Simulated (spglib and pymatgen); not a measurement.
This cell was written in a non-standard basis with a shifted origin.

```xyz
4
Lattice="0.0000 0.0000 4.7754 0.0000 -4.7754 0.0000 4.7754 4.7754 4.7754" Properties=species:S:1:pos:R:3 pbc="T T T"
Pm     2.2245    -0.5494     5.7814
Tl     2.2245     1.8383     3.3937
Tl     4.6122     1.8383     5.7814
Tl     4.6122     4.2260     8.1691
```

Problem. Find the space group, the conventional cell and the occupied Wyckoff positions.

Solution. Cubic, point group m-3m, Pearson symbol cP4, Cu3Au type structure; the primitive cell holds 4 atoms. Sites, in one of the equivalent choices of origin:

Space group Pm-3m (No. 221); a = 4.775 Å, b = 4.775 Å, c = 4.775 Å, α = 90.00°, β = 90.00°, γ = 90.00°

| atom | site | symmetry | x | y | z |
|---|---|---|---|---|---|
| Pm | 1a | m-3m | 0.0000 | 0.0000 | 0.0000 |
| Tl | 3c | 4/mm.m | 0.0000 | 0.5000 | 0.5000 |

The structure is the DFT-relaxed one (GGA, GGA+U or r2SCAN) of Materials Project entry mp-862970. Analysis: spglib and pymatgen, 0.01 Å.
